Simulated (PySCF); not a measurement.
Gas-phase reaction: 2 SiF₃ + SiCl₃ → 3 SiCl + 6 F

Method: PySCF energies plus ideal-gas RRHO corrections (1 bar). The comparison is the NASA 1993 polynomial table, which mixes measured and estimated data. After a fit of one offset per element over all species, the range-separated, M06-2X, PBE0/def2-QZVP and CCSD(T)/def2-TZVPP enthalpies, where run, lie to one side of the table for SiF₃ (+99 kJ/mol), SiCl₃ (+68 kJ/mol), SiCl (-55 kJ/mol): a fault of the table's entry, another state or a shared error of the levels is possible; this was not checked at source. † marks an energy on the PBE0/def2-TZVP geometry and frequencies; other levels use their own. CCSD(T) freezes the core. Open shells (unrestricted): SiF₃ (multiplicity 2), SiCl₃ (multiplicity 2), SiCl (multiplicity 2, electronic degeneracy 4), F (multiplicity 2, electronic degeneracy 6). Spin-orbit splitting is ignored; it lowers the true energy and changes the entropy of SiCl, F. B3LYP is the form with VWN-RPA correlation. For this reaction the table lies outside the span of B3LYP, CCSD(T), M06-2X, MP2, PBE0, r2SCAN, ωB97M-V, ωB97X-V in their largest bases here; which side is off was not settled. CCSD(T) isn't extrapolated to the basis-set limit; its ΔH°(298 K) is 2876.3 kJ in def2-SVP and 3133.7 kJ in def2-TZVPP. The harmonic model lacks anharmonicity and excited electronic states, which grow with temperature; levels with a mode under 35 cm⁻¹ are left out. The table's entry may be an old estimate for SiF₃, SiCl₃, SiCl (not checked at source).

```csv
level,"ΔH°(298 K), kJ",minus table,"ΔG°(1800 K), kJ"
table,3632.4,-,2187.4
B3LYP/def2-TZVP†,3123.7,-508.7,1677.0
CCSD(T)/def2-TZVPP†,3133.7,-498.7,1687.1
PBE/def2-SVP,3183.3,-449.1,1751.6
PBE0/def2-SVP†,3026.0,-606.4,1579.4
PBE0/def2-TZVP,3146.1,-486.3,1699.4
```
